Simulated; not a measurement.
A self-consistent single point of RuAl (P4mm, 2 atoms in the cell) with the unnamed code.

Method: PBE (plane waves, PAW; the unnamed code).

The change in words: lattice scaled by 0.98; kpoints.mp_grid.grid: 11 11 11 → 19 19 19. Reference geometry:
```xyz
2
Lattice="2.9750 0.0000 0.0000 0.0000 2.9750 0.0000 0.0000 0.0000 2.9750" Properties=species:S:1:pos:R:3 pbc="T T T"
Al     1.4875     1.4875     1.5375
Ru     0.0000     0.0000     0.0000
```

Reference input (self-consistent single point, DFT, PBE, plane waves, default PAW files): basis.ecutwfc = 420 eV; kpoints.mp_grid.grid = 11 11 11; hamiltonian.xc = pbe; hamiltonian.pseudopotentials = {kind: paw} (the program's default PAW files); scf.occupations.method = fermi_dirac; scf.occupations.width = 0.1 eV. This run's input differs from it in these lines:

Input for the unnamed code:
```diff
@@ -3,5 +3,5 @@
   lattice:
-    - [2.975050, 0.000000, 0.000000]
-    - [0.000000, 2.975050, 0.000000]
-    - [0.000000, 0.000000, 2.975050]
+    - [2.915549, 0.000000, 0.000000]
+    - [0.000000, 2.915549, 0.000000]
+    - [0.000000, 0.000000, 2.915549]
   atoms:
@@ -12,3 +12,3 @@
 kpoints:
-  mp_grid: { grid: [11, 11, 11] }
+  mp_grid: { grid: [19, 19, 19] }
 hamiltonian:
```

Output, abridged:

```
SCF iter   1: F=—  HF=-6417.331798 eV  |F-HF|=—  |Δ(HF+E_count)|=         —  Δρ=3.58e-3  dr2=3.22e-3  ethr=1.77e-3  ⟨swp⟩=5.0  Hψ=41674  notcnv=0
all-band conjugate gradients solve this SCF's bands
preconditioner: auto → none
SCF iter   2: F=—  HF=-6417.330700 eV  |F-HF|=—  |Δ(HF+E_count)|=   1.10e-3  Δρ=2.21e-3  dr2=1.43e-3  ethr=1.69e-5  ⟨swp⟩=2.1  Hψ=13071  notcnv=0
SCF iter   3: F=—  HF=-6417.330290 eV  |F-HF|=—  |Δ(HF+E_count)|=   4.10e-4  Δρ=3.35e-4  dr2=1.80e-5  ethr=7.55e-6  ⟨swp⟩=2.1  Hψ=9946  notcnv=0
SCF iter   4: F=—  HF=-6417.330318 eV  |F-HF|=—  |Δ(HF+E_count)|=   2.82e-5  Δρ=9.69e-5  dr2=1.41e-6  ethr=9.46e-8  ⟨swp⟩=2.0  Hψ=12941  notcnv=0
iter 5 did not close the SCF: its close was put off for the readings that it lacked (scf_convergence_deferred on its scf_iter line)
SCF iter   5: F=-6417.330318 eV  HF=-6417.330318 eV  |F-HF|=4.92e-8  |Δ(HF+E_count)|=   8.01e-7  Δρ=1.83e-5  dr2=4.88e-8  ethr=7.44e-9  ⟨swp⟩=2.3  Hψ=12009  notcnv=0
SCF iter   6: F=-6417.330318 eV  HF=-6417.330318 eV  |F-HF|=1.92e-9  |Δ(HF+E_count)|=   2.70e-8  Δρ=4.82e-6  dr2=3.08e-9  ethr=2.57e-10  ⟨swp⟩=3.0  Hψ=27184  notcnv=0
SCF 1 converged in 6 iterations: F = -6417.330318 eV  dr2 = 3.08e-9
Free energy (F): -6417.330318 eV
Internal energy: -6417.282876 eV  (E = F + TS)
E sigma→0 (E₀):  -6417.306597 eV
Entropy (-TS):   -0.047442 eV (-23.721 meV/atom)
Fermi energy:    17.694985 eV
--- Forces (eV/Å), atoms counted from 1 ---
  atom   1  Al     0.00000000     0.00000000    -0.50776607
  atom   2  Ru     0.00000000     0.00000000     0.50783929
--- Stress (GPa, compression-positive) ---
       22.696676       0.000000       0.000000
        0.000000      22.696676       0.000000
        0.000000       0.000000      22.405893
  P = ⅓ Tr σ = 22.5997 GPa (225.997 kbar)
  The stress holds the Pulay correction. Without it, at fixed plane waves, as pw.x and ABINIT print it: P = 22.5202 GPa
```

The run converged in 6 iterations. Against the reference run the free energy goes up by 65.8 meV/atom, the pressure goes from 6.73 to 22.60 GPa and the largest force goes from 0.416 to 0.508 eV/Å.

The starting cell has typed, rounded lattice constants, without a prior relaxation at this level. Its lattice was rescaled by up to half a per cent. One atom was moved a little off its site on purpose. For this run, on top of that: lattice scaled by 0.98. Spin polarisation is off. With a pressure of about 23 GPa the cell is away from its equilibrium volume at this level. The unnamed code's pressure includes its estimate of the finite-basis (Pulay) stress.
